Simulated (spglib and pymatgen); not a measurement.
Space group P4₂/mbc (No. 135); a = b = 8.889 Å, c = 5.641 Å, α = β = γ = 90.00°

```csv
atom,site,symmetry,x,y,z
Cu,4d,2.22,0.0000,0.5000,0.2500
As,8h,m..,0.1574,0.2076,0.0000
O,8h,m..,0.1216,0.4076,0.0000
O,8g,..2,0.2925,0.2075,0.2500
```

The cell is strained by -3 % along [001]; perpendicular directions and fractional coordinates are kept.

Give the symmetry of the changed crystal and its independent sites.

Tetragonal, point group 4/mmm (order 16, from 16), Pearson symbol tP28. Sites in one of the equivalent settings:

Space group P4₂/mbc (No. 135); a = 8.8892 Å, b = 8.8892 Å, c = 5.4716 Å, α = 90.00°, β = 90.00°, γ = 90.00°

```csv
atom,site,symmetry,x,y,z
Cu,4d,2.22,0.0000,0.5000,0.2500
As,8h,m..,0.1574,0.2076,0.0000
O,8h,m..,0.1216,0.4076,0.0000
O,8g,..2,0.2925,0.2075,0.2500
```

The structure is the DFT-relaxed one (GGA, GGA+U or r2SCAN) of Materials Project entry mp-22271. (spglib and pymatgen; tolerance 0.01 Å.)
